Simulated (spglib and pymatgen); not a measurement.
Space group P6₃/mmc (No. 194); a = b = 5.297 Å, c = 8.972 Å, α = β = 90.00°, γ = 120.00°

```tsv
atom	site	symmetry	x	y	z
Gd	4f	3m.	0.3333	0.6667	0.0660
Os	2a	-3m.	0.0000	0.0000	0.0000
Os	6h	mm2	0.3411	0.1705	0.2500
```

**Question.** Which reflections appear in the electron diffraction pattern down [100]?

**Answer.** one of each Friedel pair, out to 0.60 1/Å (kinematic intensities, thin crystal, no double diffraction; above 0.5 % of the strongest):

```csv
hkl,g (1/Å),d (Å),I (%)
010,0.218,4.587,1.7
002,0.223,4.486,4.5
013,0.399,2.505,50
0 1 -3,0.399,2.505,50
020,0.436,2.294,15
004,0.446,2.243,100
021,0.450,2.222,71
0 2 -1,0.450,2.222,71
022,0.490,2.042,20
0 2 -2,0.490,2.042,20
014,0.496,2.015,13
0 1 -4,0.496,2.015,13
023,0.549,1.820,5.1
0 2 -3,0.549,1.820,5.1
015,0.598,1.671,1.2
0 1 -5,0.598,1.671,1.2
```

The structure is the DFT-relaxed one (GGA, GGA+U or r2SCAN) of Materials Project entry mp-510184. By spglib and pymatgen, symprec 0.01 Å.
